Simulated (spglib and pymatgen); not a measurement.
## La2MgSi2: one structure

Space group P4/mbm (No. 127); a = 7.5349 Å, b = 7.5349 Å, c = 4.4902 Å, α = 90.00°, β = 90.00°, γ = 90.00°

```
atom  site  symmetry       x       y       z
----  ----  --------  ------  ------  ------
La      4h      m.2m  0.1803  0.3197  0.5000
Mg      2a     4/m..  0.0000  0.0000  0.0000
Si      4g      m.2m  0.3874  0.1126  0.0000
```

Question: Compute the powder pattern for Cu Kα radiation (λ = 1.54184 Å).

Answer: Simulated powder pattern, Cu Kα, λ = 1.54184 Å (kinematic, ideal powder, no thermal factors, no anomalous dispersion; the 30 strongest lines at most, above 1 %, up to 2θ = 90°):

```
2θ (°)  d (Å)  I/Imax (%)    hkl
------  -----  ----------  -----
16.64   5.328         9.1  (110)
19.77   4.490          30  (001)
23.62   3.767          22  (200)
26.45   3.370          40  (210)
30.99   2.886          52  (201)
33.24   2.695         100  (211)
33.64   2.664         9.1  (220)
37.75   2.383          18  (310)
40.17   2.245          18  (002)
43.30   2.090         4.8  (320)
47.12   1.929         7.0  (202)
48.74   1.868          15  (212)
49.90   1.827          20  (410)
51.45   1.776         8.3  (330)
53.37   1.717         4.8  (222)
54.19   1.693          25  (411)
55.65   1.652          15  (331)
56.30   1.634          11  (312)
65.90   1.417          17  (412)
66.63   1.404         6.5  (511)
67.21   1.393         7.5  (332)
67.32   1.391         5.4  (203)
68.61   1.368          12  (213)
70.49   1.336         4.4  (521)
73.25   1.292         4.4  (530)
76.75   1.242         8.1  (531)
79.20   1.209         4.5  (601)
83.48   1.158         7.5  (413)
84.69   1.144         4.7  (333)
87.00   1.120         5.8  (532)
```

The structure is the DFT-relaxed one (GGA, GGA+U or r2SCAN) of Materials Project entry mp-1205762. By spglib and pymatgen, symprec 0.01 Å.
